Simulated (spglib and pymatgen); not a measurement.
An unreduced description of a crystal follows.

```cif
data_Cu4Ga7Y3
_chemical_formula_sum 'Cu4 Ga7 Y3'
_space_group_name_H-M_alt 'P 1'
_space_group_IT_number 1
_cell_length_a 8.02370
_cell_length_b 8.01145
_cell_length_c 9.41730
_cell_angle_alpha 54.095
_cell_angle_beta 53.975
_cell_angle_gamma 100.212
loop_
_space_group_symop_operation_xyz
  'x, y, z'
loop_
_atom_site_label
_atom_site_type_symbol
_atom_site_fract_x
_atom_site_fract_y
_atom_site_fract_z
_atom_site_occupancy
Cu1 Cu 0.13247 0.32877 0.30084 1
Cu2 Cu 0.12441 0.33683 0.71334 1
Cu3 Cu 0.28862 0.17262 0.86732 1
Cu4 Cu 0.96826 0.49298 0.14686 1
Ga1 Ga 0.96979 0.49145 0.88847 1
Ga2 Ga 0.28709 0.17415 0.12571 1
Ga3 Ga 0.62844 0.83280 0.00709 1
Ga4 Ga 0.49145 0.96979 0.77892 1
Ga5 Ga 0.76653 0.69471 0.78592 1
Ga6 Ga 0.76543 0.69581 0.23526 1
Ga7 Ga 0.49035 0.97089 0.22826 1
Y1 Y 0.31984 0.14140 0.51668 1
Y2 Y 0.62844 0.83280 0.50709 1
Y3 Y 0.93704 0.52420 0.49750 1
```

Problem. Reduce this cell to its standard setting and name the space group.

Solution. Monoclinic, point group 2/m, Pearson symbol mS28; the primitive cell holds 14 atoms. Sites, in one of the equivalent choices of origin:

Space group C2/m (No. 12); a = 15.4806 Å, b = 4.1332 Å, c = 9.4173 Å, α = γ = 90.00°, β = 127.37°

```csv
atom,site,symmetry,x,y,z
Y,4i,m,0.3086,0.0000,0.2990
Y,2a,2/m,0.0000,0.0000,0.0000
Ga,4i,m,0.1381,0.0000,0.4169
Ga,4i,m,0.3630,0.5000,0.1348
Ga,2c,2/m,0.5000,0.5000,0.5000
Ga,4i,m,0.1586,0.5000,0.2773
Cu,4i,m,0.0040,0.5000,0.2978
Cu,4i,m,0.1602,0.5000,0.0204
```

The structure is the DFT-relaxed one (GGA, GGA+U or r2SCAN) of Materials Project entry mp-1216128. Worked out with spglib and pymatgen to 0.01 Å.
